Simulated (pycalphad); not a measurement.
An equivalent pycalphad script:

```python
from pycalphad import Database, equilibrium, calculate, variables as v
import numpy as np
db = Database('COST507.tdb')
comps = ['CU', 'CR', 'VA']
phases = ['BCC_A2', 'FCC_A1', 'LIQUID']
eq = equilibrium(db, comps, phases, {v.X('CR'): 0.0092, v.T: np.arange(2250, 499, -75), v.P: 101325, v.N: 1}, output=['HM', 'SM'])
```

Computed with pycalphad from the COST 507 light-alloy database (1999), at 1 atm. The data set is of 1999 and partly superseded. Amounts are mole fractions of atoms. Kinetics are ignored, which matters at the lower temperatures.

Results at three of the temperatures:

```
T = 1875.00 K, P = 101325 Pa, N = 1 mol of atoms
G = -117704 J/mol, H = 59348 J/mol, S = 94.43 J/(mol K)  (SER reference)
chemical potentials (J/mol): Cu -117579, Cr -131245
phase             fraction      x(Cu)      x(Cr)
LIQUID              1.0000     0.9908     0.0092
```

```
T = 1050.00 K, P = 101325 Pa, N = 1 mol of atoms
G = -49530 J/mol, H = 20349 J/mol, S = 66.55 J/(mol K)  (SER reference)
chemical potentials (J/mol): Cu -49622, Cr -39538
phase             fraction      x(Cu)      x(Cr)
FCC_A1              0.9915     0.9993   0.000687
BCC_A2              0.0085   8.25e-11     1.0000
```

```
T = 750.00 K, P = 101325 Pa, N = 1 mol of atoms
G = -30929 J/mol, H = 11840 J/mol, S = 57.03 J/(mol K)  (SER reference)
chemical potentials (J/mol): Cu -30996, Cr -23719
phase             fraction      x(Cu)      x(Cr)
FCC_A1              0.9908     1.0000   8.61e-06
BCC_A2              0.0092      1e-14     1.0000
```

Changes of the phase set, refined by bisection:

```json
[
 {"T (°C)": "1079.6", "phases above": "liquid", "phases below": "fcc + liquid"},
 {"T (°C)": "1074 ± 1", "phases above": "fcc + liquid", "phases below": "bcc + fcc"}
]
```

FCC_A1 is fcc; BCC_A2 is bcc.
